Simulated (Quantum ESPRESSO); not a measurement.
```
BP
1.0
    3.22020     0.00000     0.00000
   -1.61010     2.78878     0.00000
    0.00000     0.00000     5.18427
B P
2 2
Direct
  0.66667   0.33333   0.49912
  0.33333   0.66667   0.99912
  0.66667   0.33333   0.87588
  0.33333   0.66667   0.37588
```
The cell was made here from a computed Materials Project entry: strained by -2 % along the unique axis and by +1 % across it, atoms relaxed (PBE without dispersion, pw.x of a modified build of Quantum ESPRESSO, symmetry kept). The parent is BP in P6₃mc; whether this form has been observed was not checked. Stability against distortions was not tested.

A lattice sum over point charges, one formal value an element (B +3, P -3), with no Sternheimer factor, costs far less than a self-consistent run. Taken along the main axis of each site's self-consistent tensor, it gives:

| site | V along that axis, point charges (a.u.) |
|---|---|
| P (atoms 3, 4) | 0.003 |

Problem. How do the values of the PAW reconstruction of the field gradient on a scalar-relativistic PBE ground state (Quantum ESPRESSO, JTH datasets) compare?

Solution. 
| site | Vzz, PAW (a.u.) | PAW over point charges |
|---|---|---|
| P | -0.024 | -7.5 |
Along that axis the sign differs on P.  Cores are frozen. P had no test against all-electron runs.
